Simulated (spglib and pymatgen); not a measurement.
```cif
data_Ge16Lu20
_chemical_formula_sum 'Lu20 Ge16'
_space_group_name_H-M_alt 'Pnma'
_space_group_IT_number 62
_space_group_name_Hall '-P 2ac 2n'
_cell_length_a 7.36424
_cell_length_b 14.16996
_cell_length_c 7.46203
_cell_angle_alpha 90.000
_cell_angle_beta 90.000
_cell_angle_gamma 90.000
loop_
_atom_site_label
_atom_site_type_symbol
_atom_site_symmetry_multiplicity
_atom_site_Wyckoff_symbol
_atom_site_fract_x
_atom_site_fract_y
_atom_site_fract_z
_atom_site_occupancy
Lu1 Lu 8 d 0.12609 0.61884 0.33900 1
Lu2 Lu 8 d 0.02582 0.10004 0.17661 1
Lu3 Lu 4 c 0.20923 0.25000 0.50150 1
Ge1 Ge 8 d 0.21526 0.04321 0.53455 1
Ge2 Ge 4 c 0.07471 0.25000 0.88044 1
Ge3 Ge 4 c 0.33350 0.25000 0.14186 1
```

**Question.** Decompose the zone-centre vibrations into irreducible representations and say which are IR or Raman active.

**Answer.** Point group mmm, 36 atoms in the primitive cell, 108 modes. Γ = 15Ag + 12B1g + 15B2g + 12B3g + 12Au + 15B1u + 12B2u + 15B3u. Acoustic: B1u + B2u + B3u. IR active: 14B1u + 11B2u + 14B3u. Raman active: 15Ag + 12B1g + 15B2g + 12B3g. Silent: 12Au. (Labels as in phonopy's character tables, standard setting.)

The structure is the DFT-relaxed one (GGA, GGA+U or r2SCAN) of Materials Project entry mp-1199467. By spglib and pymatgen, symprec 0.01 Å.
